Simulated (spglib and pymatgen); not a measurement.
The cell below is in an arbitrary setting: basis, origin, orientation and order of atoms are not standard.

```
Ti3Zn3N
1.0
    0.00000     5.70767     5.70767
    0.00000    11.41534     0.00000
   -5.70767    -5.70767     0.00000
N Ti Zn
4 12 12
Direct
  0.80293   0.40235   0.56774
  0.30293   0.40235   0.06774
  0.80293   0.40235   0.06774
  0.30293   0.90235   0.56774
  0.55293   0.34711   0.31774
  0.55293   0.70759   0.67822
  0.05293   0.45759   0.81774
  0.05293   0.09711   0.81774
  0.91341   0.34711   0.31774
  0.69245   0.45759   0.81774
  0.19245   0.70759   0.31774
  0.55293   0.34711   0.95726
  0.41341   0.09711   0.81774
  0.55293   0.70759   0.31774
  0.05293   0.45759   0.17822
  0.05293   0.09711   0.45726
  0.80293   0.90235   0.56774
  0.38459   0.11152   0.14940
  0.22127   0.69318   0.98608
  0.22127   0.69318   0.64940
  0.72127   0.77484   0.14940
  0.38459   0.11152   0.48608
  0.30293   0.40235   0.56774
  0.88459   0.02986   0.98608
  0.72127   0.11152   0.48608
  0.80293   0.90235   0.06774
  0.88459   0.69318   0.64940
  0.30293   0.90235   0.06774
```

What is the symmetry of this crystal? Give space group, standard cell and sites.

Cubic, point group m-3m, Pearson symbol cF112; the primitive cell holds 28 atoms. Sites, in one of the equivalent choices of origin:

Space group Fd-3m, origin choice 1 (No. 227); a = 11.415 Å, b = 11.415 Å, c = 11.415 Å, α = 90.00°, β = 90.00°, γ = 90.00°

```
atom  site  symmetry       x       y       z
----  ----  --------  ------  ------  ------
Ti     48f      2.mm  0.0000  0.0000  0.1802
Zn     16d      .-3m  0.6250  0.6250  0.6250
Zn     32e       .3m  0.4158  0.4158  0.4158
N      16c      .-3m  0.1250  0.1250  0.1250
```

The structure is the DFT-relaxed one (GGA, GGA+U or r2SCAN) of Materials Project entry mp-697075. Analysis: spglib and pymatgen, 0.01 Å.
